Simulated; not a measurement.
# Se on Rh(111): change of the work function

Aim: the work function of Rh(111) at several coverages of Se (fcc site), and the dipole that each adsorbate carries.

Main program and level: unnamed code; plane-wave DFT, PBE, built-in PAW.

Most raw output is cut from this account.

## (1) The starting structure

The cell holds 4 atoms: 4 Rh. Its edges and angles: a = 2.687 Å, b = 2.687 Å, c = 24.582 Å, α = 90.0°, β = 90.0°, γ = 60.0°. Vacuum lies along c.

## (2) The clean slab

The bare slab comes first, as the zero from which every change is counted. The two lowest layers are held at bulk places and the upper ones relax. The dipole correction removes the false field that a one-sided slab makes across the periodic vacuum, so each face gets a flat vacuum level of its own.

Contents of input.yaml:

```yaml
crystal:
  lattice:
    - [2.6870057685, 0.0, 0.0]
    - [1.3435028843, 2.3270152556, 0.0]
    - [0.0, 0.0, 24.5817930688]
  atoms:
    - { symbol: Rh, position: [0.0, 0.0, 0.3661246344] }
    - { symbol: Rh, position: [0.3333333333, 0.3333333333, 0.4553748781] }
    - { symbol: Rh, position: [0.6666666667, 0.6666666667, 0.5446251219] }
    - { symbol: Rh, position: [0.0, 0.0, 0.6338753656] }
kpoints:
  mp_grid: { grid: [12, 12, 1] }
hamiltonian:
  xc: pbe
scf:
  occupations: { method: fermi_dirac, width: 0.1 }
  convergence: { dr2_threshold: 1.0e-08 }
efield:
  axis: 3
  dipole_correction: true
  ramp_position: 0.97
  ramp_width: 0.06
relax:
  f_tol: 0.02
  max_steps: 60
  constraints: [{ sites: [0, 1] }]
output:
  write_potential: true
  write_density: true
  volumetric_format: npy
```

Launch:

```sh
> dft run input.yaml --threads 4 --pin off --max-ram 16384MiB --backend cpu --events-out ev --progress --plain --runs-dir out
```

It took 9 s on 4 threads of Arm Neoverse V1, shared host; peak memory 0.46 GiB.

Relaxation path:

```csv
step,energy less that of the first step (eV),largest force component (eV/Å)
1,0.0000,0.0350
2,-0.0001,0.0224
3,-0.0001,0.0004
```

Forces are held to the 6 operations that the run works with; a distortion that breaks them can't arise in this run.

Numbers from this step:

```yaml
energy_at_zero_smearing: -25609.9437 eV
work_function_upper_face: 5.167 eV
dipole_along_the_normal: 6.10e-5 e·Å
```

Running mean over 2.194 Å of the planar mean; the ramp of the sawtooth is left out. The electron's electrostatic potential energy less the Fermi level by z:

```csv
z (Å),electron's electrostatic potential energy less the Fermi level (eV)
3.5,5.17
4.0,5.17
4.5,5.17
5.0,5.16
5.5,5.15
6.0,5.10
6.5,4.90
7.0,4.16
7.5,0.989
8.0,-5.57
8.5,-11.0
9.0,-12.7
9.5,-13.0
10.0,-13.1
10.5,-13.1
11.0,-13.2
11.5,-13.3
12.0,-13.3
12.5,-13.3
13.0,-13.3
13.5,-13.2
14.0,-13.2
14.5,-13.1
15.0,-13.0
15.5,-12.8
16.0,-11.5
16.5,-6.58
17.0,0.143
17.5,3.93
18.0,4.85
18.5,5.08
19.0,5.14
19.5,5.16
20.0,5.17
20.5,5.17
21.0,5.17
21.5,5.17
```

The relaxation took 3 steps and lowered the energy by 1.3e-4 eV; the largest force on the free atoms ends at 4.0e-4 eV/Å.

The work function of the upper face is 5.17 eV.

## (3) Adsorbate added, k-mesh 4×4×1, coverage 0.111 ML

System of this step: Se/Rh(111). The cell holds 37 atoms: 36 Rh and 1 Se. Its edges and angles: a = 8.061 Å, b = 8.061 Å, c = 26.782 Å, α = 90.0°, β = 90.0°, γ = 60.0°. Vacuum lies along c.

The clean slab as it ended is repeated in the plane and the adsorbate is set on one face; the cell's size fixes the coverage, and the k-mesh shrinks with it to keep the sampling density about even. Adsorbate and upper layers relax, since the dipole depends on the height.

Contents of input.yaml:

```yaml
crystal:
  lattice:
    - [8.0610173054, -1.0e-10, 0.0]
    - [4.0305086528, 6.9810457668, 0.0]
    - [0.0, 0.0, 26.7819262511]
  atoms:
    - { symbol: Rh, position: [0.0, 0.0, 0.3360475238] }
    - { symbol: Rh, position: [0.1111111111, 0.1111111111, 0.4179658669] }
    - { symbol: Rh, position: [0.2222222222, 0.2222222222, 0.4997432943] }
    - { symbol: Rh, position: [0.0, 0.0, 0.581504494] }
    - { symbol: Rh, position: [0.0, 0.3333333333, 0.3360475238] }
    - { symbol: Rh, position: [0.1111111111, 0.4444444444, 0.4179658669] }
    - { symbol: Rh, position: [0.2222222222, 0.5555555556, 0.4997432943] }
    - { symbol: Rh, position: [0.0, 0.3333333333, 0.581504494] }
    - { symbol: Rh, position: [0.0, 0.6666666667, 0.3360475238] }
    - { symbol: Rh, position: [0.1111111111, 0.7777777778, 0.4179658669] }
    - { symbol: Rh, position: [0.2222222222, 0.8888888889, 0.4997432943] }
    - { symbol: Rh, position: [0.0, 0.6666666667, 0.581504494] }
    - { symbol: Rh, position: [0.3333333333, 0.0, 0.3360475238] }
    - { symbol: Rh, position: [0.4444444444, 0.1111111111, 0.4179658669] }
    - { symbol: Rh, position: [0.5555555556, 0.2222222222, 0.4997432943] }
    - { symbol: Rh, position: [0.3333333333, 0.0, 0.581504494] }
    - { symbol: Rh, position: [0.3333333333, 0.3333333333, 0.3360475238] }
    - { symbol: Rh, position: [0.4444444444, 0.4444444444, 0.4179658669] }
    - { symbol: Rh, position: [0.5555555556, 0.5555555556, 0.4997432943] }
    - { symbol: Rh, position: [0.3333333333, 0.3333333333, 0.581504494] }
    - { symbol: Rh, position: [0.3333333333, 0.6666666667, 0.3360475238] }
    - { symbol: Rh, position: [0.4444444444, 0.7777777778, 0.4179658669] }
    - { symbol: Rh, position: [0.5555555556, 0.8888888889, 0.4997432943] }
    - { symbol: Rh, position: [0.3333333333, 0.6666666667, 0.581504494] }
    - { symbol: Rh, position: [0.6666666667, 0.0, 0.3360475238] }
    - { symbol: Rh, position: [0.7777777778, 0.1111111111, 0.4179658669] }
    - { symbol: Rh, position: [0.8888888889, 0.2222222222, 0.4997432943] }
    - { symbol: Rh, position: [0.6666666667, 0.0, 0.581504494] }
    - { symbol: Rh, position: [0.6666666667, 0.3333333333, 0.3360475238] }
    - { symbol: Rh, position: [0.7777777778, 0.4444444444, 0.4179658669] }
    - { symbol: Rh, position: [0.8888888889, 0.5555555556, 0.4997432943] }
    - { symbol: Rh, position: [0.6666666667, 0.3333333333, 0.581504494] }
    - { symbol: Rh, position: [0.6666666667, 0.6666666667, 0.3360475238] }
    - { symbol: Rh, position: [0.7777777778, 0.7777777778, 0.4179658669] }
    - { symbol: Rh, position: [0.8888888889, 0.8888888889, 0.4997432943] }
    - { symbol: Rh, position: [0.6666666667, 0.6666666667, 0.581504494] }
    - { symbol: Se, position: [0.1111111111, 0.1111111111, 0.6639524762] }
kpoints:
  mp_grid: { grid: [4, 4, 1] }
hamiltonian:
  xc: pbe
scf:
  occupations: { method: fermi_dirac, width: 0.1 }
  convergence: { dr2_threshold: 1.0e-08 }
efield:
  axis: 3
  dipole_correction: true
  ramp_position: 0.97
  ramp_width: 0.06
relax:
  f_tol: 0.02
  max_steps: 60
  constraints:
    - { sites: [0, 1, 4, 5, 8, 9, 12, 13, 16, 17, 20, 21, 24, 25, 28, 29, 32, 33] }
output:
  write_potential: true
  write_density: true
  volumetric_format: npy
```

Elapsed: 10 min, on 4 threads; peak memory 9.5 GiB; 30 min of CPU time.

Step by step:

```csv
step,energy less that of the first step (eV),largest force component (eV/Å)
1,0.0000,3.0021
2,-0.6103,1.5957
3,-0.7447,0.6171
4,-0.7581,0.0279
5,-0.7585,0.0097
```

The run keeps the 6 symmetry operations that it works with, so distortions that break them were not tested.

The atoms that moved most (Å):

```csv
atom,dx,dy,dz,length
Se37,0.000,0.000,-0.340,0.340
Rh16,0.036,-0.021,0.070,0.081
Rh4,-0.036,-0.021,0.070,0.081
Rh8,0.000,0.042,0.070,0.081
Rh20,0.025,0.015,0.000,0.029
Rh24,0.000,-0.029,0.000,0.029
Rh32,-0.025,0.015,0.000,0.029
Rh36,0.000,0.000,-0.013,0.013
```

The relaxed structure:

```xyz
37
Lattice="8.0610 0.0000 0.0000 4.0305 6.9810 0.0000 0.0000 0.0000 26.7819" Properties=species:S:1:pos:R:3
Rh    0.0000    0.0000    9.0000
Rh    1.3435    0.7757   11.1939
Rh    2.6799    1.5472   13.3941
Rh   -0.0362   -0.0209   15.6437
Rh    1.3435    2.3270    9.0000
Rh    2.6870    3.1027   11.1939
Rh    4.0299    3.8787   13.3833
Rh    1.3435    2.3688   15.6437
Rh    2.6870    4.6540    9.0000
Rh    4.0305    5.4297   11.1939
Rh    5.3740    6.2136   13.3941
Rh    2.6873    4.6539   15.5606
Rh    2.6870    0.0000    9.0000
Rh    4.0305    0.7757   11.1939
Rh    5.3740    1.5507   13.3833
Rh    2.7232   -0.0209   15.6437
Rh    4.0305    2.3270    9.0000
Rh    5.3740    3.1027   11.1939
Rh    6.7181    3.8787   13.3833
Rh    4.0560    2.3417   15.5738
Rh    5.3740    4.6540    9.0000
Rh    6.7175    5.4297   11.1939
Rh    8.0624    6.2046   13.3863
Rh    5.3740    4.6246   15.5738
Rh    5.3740    0.0000    9.0000
Rh    6.7175    0.7757   11.1939
Rh    8.0682    1.5472   13.3941
Rh    5.3740    0.0003   15.5606
Rh    6.7175    2.3270    9.0000
Rh    8.0610    3.1027   11.1939
Rh    9.4045    3.8800   13.3863
Rh    6.6920    2.3417   15.5738
Rh    8.0610    4.6540    9.0000
Rh    9.4045    5.4297   11.1939
Rh   10.7466    6.2046   13.3863
Rh    8.0607    4.6539   15.5606
Se    1.3435    0.7757   17.4422
```

This step gave:

```
energy at zero smearing        : -235960.8957 eV
work function, upper face      : 4.988 eV
work function, lower face      : 5.166 eV
dipole along the normal        : 0.05539 e·Å
step between the vacuum levels : -0.1781 eV
```

Running mean over 2.194 Å of the planar mean; the ramp of the sawtooth is left out. The electron's electrostatic potential energy less the Fermi level by z:

```csv
z (Å),electron's electrostatic potential energy less the Fermi level (eV)
3.5,5.17
4.0,5.17
4.5,5.16
5.0,5.16
5.5,5.15
6.0,5.10
6.5,4.90
7.0,4.17
7.5,0.956
8.0,-5.57
8.5,-11.0
9.0,-12.7
9.5,-13.0
10.0,-13.1
10.5,-13.1
11.0,-13.2
11.5,-13.3
12.0,-13.3
12.5,-13.2
13.0,-13.2
13.5,-13.2
14.0,-13.1
14.5,-13.0
15.0,-12.9
15.5,-12.9
16.0,-11.9
16.5,-7.53
17.0,-1.11
17.5,2.66
18.0,3.76
18.5,4.29
19.0,4.67
19.5,4.91
20.0,4.97
20.5,4.98
21.0,4.99
21.5,4.99
22.0,4.99
22.5,4.99
23.0,4.99
23.5,4.99
```

The relaxation took 5 steps and lowered the energy by 0.76 eV; the largest force on the free atoms ends at 0.0097 eV/Å.

The covered face has 4.99 eV, -0.18 eV against the clean one; the bare back face has moved by -0.00 eV, a measure of how thin the slab is.

## (4) Adsorbate added, k-mesh 6×6×1, coverage 0.25 ML

System of this step: Se/Rh(111). The cell holds 17 atoms: 16 Rh and 1 Se. Cell: a = 5.374 Å, b = 5.374 Å, c = 26.782 Å, α = 90.0°, β = 90.0°, γ = 60.0°. Vacuum lies along c.

Another coverage, to see how the dipoles act on each other as their distance changes.

Contents of input.yaml:

```yaml
crystal:
  lattice:
    - [5.374011537, -1.0e-10, 0.0]
    - [2.6870057685, 4.6540305112, 0.0]
    - [0.0, 0.0, 26.7819262511]
  atoms:
    - { symbol: Rh, position: [0.0, 0.0, 0.3360475238] }
    - { symbol: Rh, position: [0.1666666667, 0.1666666667, 0.4179658669] }
    - { symbol: Rh, position: [0.3333333333, 0.3333333333, 0.4997432943] }
    - { symbol: Rh, position: [0.0, 0.0, 0.581504494] }
    - { symbol: Rh, position: [0.0, 0.5, 0.3360475238] }
    - { symbol: Rh, position: [0.1666666667, 0.6666666667, 0.4179658669] }
    - { symbol: Rh, position: [0.3333333333, 0.8333333333, 0.4997432943] }
    - { symbol: Rh, position: [0.0, 0.5, 0.581504494] }
    - { symbol: Rh, position: [0.5, 0.0, 0.3360475238] }
    - { symbol: Rh, position: [0.6666666667, 0.1666666667, 0.4179658669] }
    - { symbol: Rh, position: [0.8333333333, 0.3333333333, 0.4997432943] }
    - { symbol: Rh, position: [0.5, 0.0, 0.581504494] }
    - { symbol: Rh, position: [0.5, 0.5, 0.3360475238] }
    - { symbol: Rh, position: [0.6666666667, 0.6666666667, 0.4179658669] }
    - { symbol: Rh, position: [0.8333333333, 0.8333333333, 0.4997432943] }
    - { symbol: Rh, position: [0.5, 0.5, 0.581504494] }
    - { symbol: Se, position: [0.1666666667, 0.1666666667, 0.6639524762] }
kpoints:
  mp_grid: { grid: [6, 6, 1] }
hamiltonian:
  xc: pbe
scf:
  occupations: { method: fermi_dirac, width: 0.1 }
  convergence: { dr2_threshold: 1.0e-08 }
efield:
  axis: 3
  dipole_correction: true
  ramp_position: 0.97
  ramp_width: 0.06
relax:
  f_tol: 0.02
  max_steps: 60
  constraints: [{ sites: [0, 1, 4, 5, 8, 9, 12, 13] }]
output:
  dos: { projected: true, e_range: [-8, 4] }
  write_potential: true
  write_density: true
  volumetric_format: npy
  elf: true
```

Run time: 2.1 min. Hardware: 4 threads; peak memory 2.8 GiB; 8.3 min of CPU time.

Relaxation path:

```csv
step,energy less that of the first step (eV),largest force component (eV/Å)
1,0.0000,2.9849
2,-0.5601,1.4870
3,-0.6643,0.5800
4,-0.6773,0.0368
5,-0.6777,0.0126
```

Forces are held to the 6 operations that the run works with; a distortion that breaks them can't arise in this run.

The atoms that moved most (Å):

```csv
atom,dx,dy,dz,length
Se17,0.000,0.000,-0.340,0.340
Rh4,-0.025,-0.015,0.047,0.055
Rh12,0.025,-0.015,0.047,0.055
Rh8,0.000,0.029,0.047,0.055
Rh16,0.000,0.000,0.017,0.017
Rh7,0.000,-0.001,0.011,0.011
Rh3,0.001,0.001,0.011,0.011
Rh11,-0.001,0.001,0.011,0.011
```

Final coordinates:

```
Rh Se
1.0
     5.37401    0.00000    0.00000
     2.68701    4.65403    0.00000
     0.00000    0.00000   26.78193
Rh Se
16 1
Direct
  0.00000 0.00000 0.33605
  0.16667 0.16667 0.41797
  0.33348 0.33348 0.50016
  0.99687 0.99687 0.58326
  0.00000 0.50000 0.33605
  0.16667 0.66667 0.41797
  0.33348 0.83303 0.50016
  0.99687 0.50626 0.58326
  0.50000 0.00000 0.33605
  0.66667 0.16667 0.41797
  0.83303 0.33348 0.50016
  0.50626 0.99687 0.58326
  0.50000 0.50000 0.33605
  0.66667 0.66667 0.41797
  0.83333 0.83333 0.50006
  0.50000 0.50000 0.58213
  0.16667 0.16667 0.65127
```

This step gave:

* energy at zero smearing: -107911.0742 eV
* work function, upper face: 4.852 eV
* work function, lower face: 5.164 eV
* dipole along the normal: 0.04316 e·Å
* step between the vacuum levels: -0.3123 eV

The density of states has structure finer than the step of the table below, so its rows give means over 0.25 eV, whole bins alone (the curve runs from -8 to 1.98 eV). Peaks (eV: height): -5.320: 49.6, -3.910: 45.7, -2.740: 49.5, -2.560: 54.5, -2.350: 47.2, -1.590: 62.8, 0.090: 57.4.

The density of states by energy, zero at the Fermi level; means over each step:

```csv
energy (eV),density of states (states/eV a cell)
-7.75,0
-7.50,0.0181
-7.25,0.800
-7.00,0.885
-6.75,1.04
-6.50,1.11
-6.25,1.80
-6.00,4.99
-5.75,11.4
-5.50,21.7
-5.25,29.0
-5.00,28.5
-4.75,22.7
-4.50,28.2
-4.25,20.8
-4.00,19.1
-3.75,23.4
-3.50,20.1
-3.25,22.2
-3.00,27.9
-2.75,33.2
-2.50,36.5
-2.25,28.3
-2.00,23.6
-1.75,19.3
-1.50,28.9
-1.25,20.6
-1.00,25.8
-0.75,26.1
-0.50,25.3
-0.25,23.0
0.00,30.8
0.25,28.9
0.50,28.7
0.75,20.7
1.00,8.66
1.25,3.54
1.50,6.58
1.75,3.57
```

Projected DOS per atom over height of the atomic layer and energy from the Fermi level. Layers: Rh4 Rh4 Rh4 Rh4 Se from below.

Ten even steps from '0' (0.00 states/eV) to '9' (2.38 states/eV), each cell a mean:
```
11001
00111
33344
78851
75562
75571
84571
75562
74462
96773
88771
56663
45655
44453
66564
49853
27732
01211
00000
00000
00000
00000
```
Columns: height of the atomic layer (Å) from 9 to 17.4 (not evenly spaced); rows upwards: energy from the Fermi level (eV) from -7.96 to 1.95.

Valence density in the ca plane at fractional y = 0.167, with atoms of Rh and Se within 0.2 Å of it. It is the smooth field of the valence electrons, not physical close to the nuclei.

Ten steps, logarithmic in the rise over the least value, from '0' (0 e/Å³) to '9' (29 e/Å³), each cell a mean:
```
34421111111124431123431111100000000000000000
24321112211124431123431100000000000000000000
22221135431122221112221000000000000000000000
11111357752111111111110000000000000000000000
11111368863111111111110000000000000000000000
11111257752111111111110000000000000000000000
23321134431122221123321000000000000000000000
34421112211124431123431100000000000000000000
24321112211124421123321111100000000000000000
22221135432122221112222234310000000000000000
11111257752111111111112478521000000000000000
11111368863111110011112599731000000000000000
11111257752111111111112477521000000000000000
23321134431122221122222233210000000000000000
```
Columns run along c (16.0 Å, from fractional 0.32 to 0.92 of the cell), rows up along a (5.4 Å). Atoms in or near the plane, at fractional coordinates: Rh at (0.42, 0.17), Rh at (0.42, 0.67), Se at (0.65, 0.17).

Electrostatic potential energy in the ca plane at fractional y = 0.167, with atoms of Rh and Se within 0.2 Å of it. With pseudopotentials it is smooth inside the atoms' cores, unlike the true potential.

Ten even steps from '0' (-52 eV) to '9' (9 eV), each cell a mean:
```
64478998899874468875468988999999999999999999
74578988889874468875468999999999999999999999
87789853368987789987789999999999999999999999
99999610017998899999899999999999999999999999
99998600006999999999999999999999999999999999
98899710027998899998899999999999999999999999
86689864468987789987679999999999999999999999
64478988889874468875468999999999999999999999
74578988889874468875578888899999999999999999
87789853368987789987788766689999999999999999
99999610017998899999887577679999999999999999
99998500006999999999987678669999999999999999
98899710027998899998887567679999999999999999
86689864468987789987778766789999999999999999
```
Columns run along c (16.0 Å, from fractional 0.32 to 0.92 of the cell; values clipped at the 3rd and 97th percentile), rows up along a (5.4 Å). Atoms in or near the plane, at fractional coordinates: Rh at (0.42, 0.17), Rh at (0.42, 0.67), Se at (0.65, 0.17).

ELF in the ca plane at fractional y = 0.167, with atoms of Rh and Se within 0.2 Å of it. It is the smooth field of the valence electrons, not physical close to the nuclei.

Ten even steps from '0' (0.00) to '9' (0.87), each cell a mean:
```
34432222222235432234432577876310000000000000
34432222222234432234432234432100000000000000
23222245542223322223322211100000000000000000
22222368863222222222232210000000000000000000
33332378873233222222332210000000000000000000
22222368863222222222222210000000000000000000
33322234432223322223332221110000000000000000
34432222222234432234432345543100000000000000
34432222222234432234433578876420000000000000
23222245542223322222224788998631000000000000
32222368863222222222236755899752000000000000
33332378873233222222246622799852000000000000
22222368863222222222236766899742000000000000
33322234432223322223324788998631000000000000
```
Columns run along c (16.0 Å, from fractional 0.32 to 0.92 of the cell), rows up along a (5.4 Å). Atoms in or near the plane, at fractional coordinates: Rh at (0.42, 0.17), Rh at (0.42, 0.67), Se at (0.65, 0.17).

The relaxation took 5 steps and lowered the energy by 0.68 eV; the largest force on the free atoms ends at 0.013 eV/Å.

By hand: a sheet of dipoles makes a step −p/(ε₀A) in the electron's potential. With e/ε₀ = 180.95 V·Å, p = 0.04316 e·Å and A = 25.01 Å², that is −180.95 × (0.04316) / 25.01 = -0.312 eV, and the two vacuum levels of the run differ by -0.312 eV.

The covered face has 4.85 eV, -0.32 eV against the clean one; the bare back face has moved by -0.00 eV, a measure of how thin the slab is.

(Part 1 of 2 ends here.)

[Logs are printed without paths, hosts, clocks, repeated set-up lines and the standing remarks that a program may print on its own settings, such as how far it seeks lower states.]

[Hosts, paths, dates, database ids (printed as entryN), source tags and the programs' standing remarks are cut or masked in the printed files.]

[Maps of the electrostatic potential energy from the program leave out the sawtooth potential of an applied field or a dipole correction, so their vacuum need not be flat; planar profiles and work functions include it.]

[The density of states shown here was stored with 400 of the rows of the run's finer table, so its peaks can read low, often by over a quarter, or be missed, and its means over a window can be off by a tenth or more.]
